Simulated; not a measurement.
Input for the program: R-BLYP/def2-TZVPP on C3H7F (SMILES CCCF), a point of a torsion scan.

Input for the program:
```yaml
crystal:
  periodic: [false, false, false]
  atoms:
    - {symbol: C, position_ang: [-1.27239503, -0.22877123, -0.05107328]}
    - {symbol: C, position_ang: [-0.01599357, 0.63128520, -0.01787759]}
    - {symbol: C, position_ang: [1.23456717, -0.22245023, 0.15120908]}
    - {symbol: F, position_ang: [2.35043573, 0.47295467, -0.25240344]}
    - {symbol: H, position_ang: [-1.36982167, -0.80190183, 0.86856745]}
    - {symbol: H, position_ang: [-2.15371233, 0.39765635, -0.15930527]}
    - {symbol: H, position_ang: [-1.23930213, -0.92363615, -0.88692550]}
    - {symbol: H, position_ang: [0.07620837, 1.17893345, -0.95848871]}
    - {symbol: H, position_ang: [-0.07619539, 1.36222199, 0.78973913]}
    - {symbol: H, position_ang: [1.18797447, -1.11575081, -0.48185174]}
    - {symbol: H, position_ang: [1.40169004, -0.51509257, 1.19227054]}
basis:
  gaussian:
    orbitals: def2-TZVPP
hamiltonian:
  xc: {name: BLYP}
scf: {lower_state_search: off}
```

Output:

```
WARN dft: RAYON_NUM_THREADS=2 ignored (pool sized by the plan → 2); use --threads N
Functional definition: BLYP
these checks for a lower state are left out or cut short: stability, starts, cluster_reference, orbital_swaps, neighbouring_geometries, increment
integrals: 0.11 GiB planned
1109 factors; their error is unknown
mean field: 0.96 GiB planned
mean field evaluation 1: about -5929.2989 eV, gradient 7.5e1 eV
mean field evaluation 2: about -5907.2239 eV, gradient 1.2e2 eV
mean field evaluation 4: about -5942.3524 eV, gradient 9.3e0 eV
mean field evaluation 8: about -5942.4810 eV, gradient 1.7e-1 eV
mean field evaluation 16: about -5942.4439 eV, gradient 3.1e-4 eV
mean field -5942.44387031 eV, -218.3807843006 hartree, gradient 6.4e-6 eV, S^2 0.000000; 0 other end points of the search recorded, 0 dependent functions left out
reference -5942.44422205 eV, -218.3807972269 hartree; 17, 17 occupied and 205, 205 virtual orbitals, 1109 factors
Total energy: -5942.44422205 eV, -218.3807972269 hartree
Checks for a lower state left out: stability, starts, cluster_reference, orbital_swaps, neighbouring_geometries, increment
```

The calculation finished and met its thresholds.

Cost: roughly 3 core-seconds.
